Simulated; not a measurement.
C2H6Si, SMILES `C[C][SiH3]` (excited singlet) (charge 0, multiplicity 1). This singlet is an excited state, 0.64 eV above the relaxed triplet at the level frozen-core CCSD(T)/cc-pVTZ // B3LYP-D3(BJ)/def2-TZVP.

Method: HSE06/cc-pVTZ // B3LYP-D3(BJ)/def2-TZVP run with an electronic-structure code.

Input for the program:
```yaml
crystal:
  periodic: [false, false, false]
  atoms:
    - { symbol: C, position_ang: [-1.452876, -0.075911, -0.166559] }
    - { symbol: C, position_ang: [-0.189349, -0.637793, -0.580416] }
    - { symbol: Si, position_ang: [1.407335, 0.073897, 0.073801] }
    - { symbol: H, position_ang: [-1.514795, 0.93749, 0.256901] }
    - { symbol: H, position_ang: [-1.537905, -0.774655, 0.706867] }
    - { symbol: H, position_ang: [-2.317311, -0.305734, -0.79615] }
    - { symbol: H, position_ang: [1.353526, 1.097457, 1.1614] }
    - { symbol: H, position_ang: [1.951569, 0.713899, -1.153924] }
    - { symbol: H, position_ang: [2.299808, -1.028651, 0.498079] }
basis:
  gaussian: { orbitals: cc-pVTZ }
hamiltonian:
  xc: hse06
```

Output:

```
Functional definition: HSE06
990 factors; their error is unknown
102 factors; integrals over basis functions are off by at most 8.6e-7 eV
mean field evaluation 1: about -10035.1267 eV, gradient 4.4e1 eV
mean field evaluation 2: about -10032.0211 eV, gradient 5.3e1 eV
mean field evaluation 4: about -10039.8072 eV, gradient 3.4e0 eV
mean field evaluation 8: about -10039.8349 eV, gradient 1.6e-2 eV
mean field -10039.86060692 eV, -368.9580720422 hartree, gradient 8.7e-5 eV, S^2 0.000000; 0 other end points of the search recorded, 0 dependent functions left out
reference -10039.86064593 eV, -368.9580734761 hartree; 16, 16 occupied and 162, 162 virtual orbitals, 990 factors
Total energy: -10039.86064593 eV, -368.9580734761 hartree
```
